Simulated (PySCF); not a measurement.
Gas-phase reaction: Cu₂ + I₂ ⇌ 2 CuI

Method: PySCF energies plus ideal-gas RRHO corrections (1 bar). † marks an energy on the PBE0/def2-TZVP geometry and frequencies. All species are closed-shell singlets. B3LYP is the form with VWN-RPA correlation. I: scalar-relativistic def2 core potential, no spin-orbit coupling. Cu: all electrons, no relativistic terms.

PBE/def2-TZVP† gives ΔH°(298 K) = -168 kJ.

Q: What do ωB97X-V/def2-TZVP†, PBE0/def2-SVP†, B3LYP/def2-TZVP† give?

A: ωB97X-V/def2-TZVP†: -233 kJ; PBE0/def2-SVP†: -234 kJ; B3LYP/def2-TZVP†: -182 kJ. For scale, ΔH°(298 K) is -168 kJ at this level, -222 kJ at ωB97M-V/def2-TZVP†, and runs from -290 to -118 kJ over the 18 levels computed.
